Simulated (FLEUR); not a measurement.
# Convergence study of the basis cutoff for CsCl (P4mm, 2 atoms in the cell)

```
CsCl
1.0
    4.14060     0.00000     0.00000
    0.00000     4.14060     0.00000
    0.00000     0.00000     4.14060
Cs Cl
1 1
Direct
  0.00000   0.00000   0.01208
  0.50000   0.50000   0.50000
```

Level of theory: PBE, all-electron FLAPW (FLEUR), scalar-relativistic valence.

Base settings: Kmax = 3.8 1/bohr; GmaxXC = 15.2 1/bohr; xcFunctional = pbe; jspins = 1; l_soc = F; mode = hist; fermiSmearingEnergy = 0.00073499 Htr; mesh (inpgen div1-3) = 2 2 2; inpgen gamma flag = true; Gmax = 15.2 1/bohr.

Moved along: Gmax, GmaxXC.

The second cell is the first with its lattice scaled by 0.98.

The mesh stays at the base's, so the ladder's end is converged at best in this setting alone.

Only quantities that move along the ladder and can be compared are tabulated; the gap is left out on so coarse a mesh.

Core times come from one kind of shared machine, to one figure; runs under 30 s give none.

The starting cell has typed, rounded lattice constants, without a prior relaxation at this level. Its lattice was rescaled by up to half a per cent. One atom was moved a little off its site on purpose. Values depend on the basis (sphere radii, cutoffs, local orbitals), which need not be converged. The mesh is very coarse (it stands for a supercell whose shortest vector is 8 Å): a converged loop gives no converged values here.

```tsv
Kmax	free energy less the last step's (meV/atom)	energy of the compressed cell less the first (meV/atom)	largest difference of a force vector from the last step's (eV/Å)	core time / last (rough)
2.25 1/bohr	336.94	-35.63	0.019	–
2.4 1/bohr	165.99	20.37	0.006	–
2.55 1/bohr	88.54	19.09	0.006	–
2.69 1/bohr	43.91	23.73	0.003	–
2.82 1/bohr	23.22	30.17	0.001	–
2.94 1/bohr	11.87	31.62	0.001	–
3.18 1/bohr	3.59	31.33	0.003	–
3.4 1/bohr	1.81	30.94	0.001	–
3.6 1/bohr	0.96	30.92	0.000	–
3.8 1/bohr	0.58	30.93	0.001	0.4
3.99 1/bohr	0.38	30.96	0.001	–
4.16 1/bohr	0.23	30.95	0.001	0.4
4.42 1/bohr	0.14	30.90	0.000	0.5
4.65 1/bohr	0.07	30.89	0.000	0.7
5.03 1/bohr	0.00	30.85	0.000	1
```

Coarsest Kmax that holds the forces within 0.005 eV/Å of the last step, with all finer ones: 2.69 1/bohr; the step before is off by 0.006 eV/Å.

Coarsest Kmax that holds the energy of the compressed cell less the first within 2 meV/atom of the last step, with all finer ones: 2.82 1/bohr; the step before is off by 7.1 meV/atom.

Coarsest Kmax that holds the free energy within 2 meV/atom of the last step, with all finer ones: 3.4 1/bohr; the step before is off by 3.6 meV/atom.

The energy difference between the two cells stays within 1 meV/atom of the last step's from 2.82 1/bohr on, the total only from 3.6 1/bohr on: much of the error is common to both cells and cancels.
